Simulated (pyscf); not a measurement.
`[SiH3][SiH]([SiH3])[GeH3]` + `[Cl][B]([Cl])[Cl]` → `[SiH3][Si]([SiH3])([Cl])[GeH3]` + `[Cl][BH][Cl]` (four-centre exchange; singlet surface; H–Si, B–Cl broken, Cl–Si, B–H formed). Single points on ωB97X-D3(BJ)/def2-SVP structures (PySCF, gas phase). Energies in kcal/mol from the separated reactants.

```csv
level,barrier,reaction energy
PBE/def2-TZVP,22.1,-1.2
B3LYP-D3(BJ)/def2-TZVP,20.2,-3.9
PBE0-D3(BJ)/def2-TZVP,17.7,-2.3
M06-2X/def2-TZVP,19.2,-3.9
ωB97M-D3(BJ)/def2-TZVP,20.8,-2.8
HF/def2-TZVP,44.2,-5.1
```

The functionals in the table span 4.4 kcal/mol in this barrier, from PBE0-D3(BJ) to PBE. On the reactant side the descent ends in a complex, 4.1 kcal/mol under the separated species and 21.5 kcal/mol under the saddle at ωB97X-D3(BJ)/def2-TZVP. On the product side the descent ends in a complex, 4.0 kcal/mol under the separated species and 25.5 kcal/mol under the saddle at ωB97X-D3(BJ)/def2-TZVP. At ωB97X-D3(BJ)/def2-TZVP the barrier from the zero used here is 17.4 kcal/mol. One saddle was located; it need not be the lowest between these sides. Elements up to Kr have no core potential and no relativistic terms here.
